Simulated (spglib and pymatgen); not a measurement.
Simulated powder pattern, Co Kα, λ = 1.79026 Å (kinematic, ideal powder, no thermal factors, no anomalous dispersion; the 14 strongest lines at most, above 1 %, up to 2θ = 90°):

```
2θ (°)  I/Imax (%)
------  ----------
24.77           23
30.11           51
30.88          100
33.78           30
36.78           23
38.68           30
41.31           15
50.80           18
52.28           11
54.39           12
55.50           18
58.63           16
59.35           13
61.18           14
```

Q: Which structure gives this pattern?
A) Rb2ZnH4, Pnma (No. 62), a = 8.1341 Å, b = 6.0091 Å, c = 10.5742 Å, α = β = γ = 90.00°
B) RbMgCl3, P6₃/mmc (No. 194), a = b = 7.0954 Å, c = 11.8695 Å, α = β = 90.00°, γ = 120.00°
C) Rb3H5Pt, P4/mbm (No. 127), a = b = 7.7341 Å, c = 5.9553 Å, α = β = γ = 90.00°
D) Rb3MgH5, I4/mcm (No. 140), a = b = 8.0247 Å, c = 12.3239 Å, α = β = γ = 90.00°

A: D, Rb3MgH5, I4/mcm (No. 140), a = b = 8.0247 Å, c = 12.3239 Å, α = β = γ = 90.00°

Other candidates: RbMgCl3, DFT-relaxed, Materials Project mp-27208; Rb3H5Pt, DFT-relaxed, Materials Project mp-642845; Rb2ZnH4, DFT-relaxed, Materials Project mp-697575.

Structure: Materials Project mp-643712, relaxed with DFT. Worked out with spglib and pymatgen to 0.01 Å.
